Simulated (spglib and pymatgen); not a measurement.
The cell below is in an arbitrary setting: basis, origin, orientation and order of atoms are not standard.

```xyz
12
Lattice="-2.5511 0.0000 4.5616 2.6357 8.4647 4.5616 -5.1868 0.0000 0.0000" Properties=species:S:1:pos:R:3 pbc="T T T"
O     -5.7096     2.4574     5.0194
O     -1.0329     6.2908     7.0714
O      0.2259     6.6898     4.7785
O     -3.6249     6.8116     7.0472
O     -0.1598     4.4796     3.3752
O     -1.8588     2.5793     2.7507
O     -4.4508     2.0585     2.7265
O     -2.7728     0.2473     1.8610
Si    -0.4405     2.8920     3.4651
Si     0.1436     7.1243     6.3327
Si     0.1155     6.0680     3.2915
Si    -3.0482     1.8357     1.9448
```

**Question.** Determine the space group and list the independent atoms.

**Answer.** Monoclinic, point group 2, Pearson symbol mP12; the primitive cell holds 12 atoms. Sites, in one of the equivalent choices of origin:

Space group P2₁ (No. 4); a = 5.187 Å, b = 8.465 Å, c = 5.227 Å, α = 90.00°, β = 119.22°, γ = 90.00°

```
atom  site  symmetry       x       y       z
----  ----  --------  ------  ------  ------
Si      2a         1  0.3776  0.4388  0.6476
Si      2a         1  0.2891  0.0636  0.6857
O       2a         1  0.0614  0.5266  0.4709
O       2a         1  0.4408  0.0122  0.0264
O       2a         1  0.5637  0.4651  0.4762
O       2a         1  0.3335  0.2511  0.6660
```

The structure is the DFT-relaxed one (GGA, GGA+U or r2SCAN) of Materials Project entry mp-555891. (spglib and pymatgen; tolerance 0.01 Å.)
